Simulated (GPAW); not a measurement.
**A series of runs on LaAlO₃ (Pm-3m, 5 atoms in the cell)**

```
CELL_PARAMETERS angstrom
      3.85256     0.00000     0.00000
      0.00000     3.85256     0.00000
      0.00000     0.00000     3.85256
ATOMIC_POSITIONS crystal
  La 0.50000 0.50000 0.50000
  Al 0.00000 0.00000 0.00000
  O  0.00000 0.50000 0.00000
  O  0.50000 0.00000 0.00000
  O  0.00000 0.00000 0.50000
```

Base run A: PBE, GPAW PAW datasets PBE (gpaw-data 1.0.1) (GPAW 25.7.0), self-consistent single point.

Its settings: mode = pw; ecut = 900 eV; xc = PBE; kpts = 5 5 5; mesh shift (steps) = 0 0 0; occupations.name = methfessel-paxton; occupations.width = 0.02 eV; occupations.order = 0; nbands = -8; convergence.forces = 0.001 eV/Å; convergence.bands = -6; symmetry.symmorphic = false; symmetry.tolerance = 0.0005; maxiter = 120.

The starting cell comes from a database of computed structures (which also holds hypothetical and non-ambient phases and stackings), without a prior relaxation at this level. Its lattice was rescaled by a random factor within 2.5 % of one.

ΔF is the free energy per atom less that of run A. 

Runs:
- B: 2 x 1 x 1 supercell, mesh divided and rounded up; kpts: 5 5 5 → 3 5 5
- C: 1 x 2 x 1 supercell, mesh divided and rounded up; kpts: 5 5 5 → 5 3 5
- D: 1 x 1 x 2 supercell, mesh divided and rounded up; kpts: 5 5 5 → 5 5 3
- E: 2 x 2 x 1 supercell at the zone centre alone; kpts: 5 5 5 → 1 1 1
- F: 3 x 1 x 1 supercell, mesh divided and rounded up; kpts: 5 5 5 → 2 5 5

```csv
run,ΔF (meV/atom),k-points,valence electrons
A,0.00,10,32
B,-0.01,12,64
C,-0.01,12,64
D,-0.01,12,64
E,120.2,1,128
F,-0.01,12,96
```

Run E against A: The free energy goes up by 120 meV/atom.

Run C against A: The free energy stays essentially unchanged (within 1 meV/atom).

Run B against A: The free energy hardly moves (within 1 meV/atom).
